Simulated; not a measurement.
Band structure of La₂Ni₂I (P1, 5 atoms in the cell).

```
La2Ni2I
1.0
    4.12222     0.00000     0.00000
   -2.06111     3.56995     0.00000
    0.00000     0.00000     8.85892
La Ni I
2 2 1
Direct
  0.00081   0.01065   0.20581
  0.97335   0.99616   0.79127
  0.33272   0.65343   0.99774
  0.68232   0.33929   0.00217
  0.67747   0.33380   0.50300
```

Level of theory: LDA (PW92), PAW files made with PBE (plane waves).

Settings: basis.ecutwfc = 420 eV; kpoints.mp_grid.grid = 5 5 2; hamiltonian.xc = lda; hamiltonian.pseudopotentials = {kind: paw} (the program's default PAW files); scf.occupations.method = gaussian; scf.occupations.width = 0.1 eV; kpoints.band_path.npoints = 8.

The starting cell comes from a database of computed structures (which also holds hypothetical and non-ambient phases and stackings), without a prior relaxation at this level. Its atoms were displaced at random from the sites of space group no. 187. Spin-orbit coupling is off. Spin polarisation is off; with an odd number of electrons in the cell that forces a metal, and a magnetic state may lie lower.

Levels in eV from the Fermi level, bands 34 to 41:
| point | 34 | 35 | 36 | 37 | 38 | 39 | 40 | 41 |
|---|---|---|---|---|---|---|---|---|
| Γ | -1.36 | -1.29 | -1.21 | -1.10 | 0.43 | 0.84 | 0.92 | 1.33 |
| M | -1.53 | -1.09 | -0.75 | -0.37 | -0.28 | 0.30 | 0.54 | 1.30 |
| K | -1.40 | -1.10 | -0.89 | -0.28 | 0.19 | 0.34 | 0.82 | 1.03 |
| A | -2.08 | -1.35 | -1.27 | -1.10 | 0.68 | 0.77 | 0.99 | 1.05 |
| L | -1.55 | -1.09 | -0.75 | -0.54 | -0.28 | 0.15 | 0.94 | 1.21 |
| H | -1.46 | -1.09 | -0.89 | -0.29 | -0.28 | 0.51 | 0.58 | 0.72 |

Bands cross the Fermi level along this path, so the cell is metallic at this level.

Keys are those of the program.
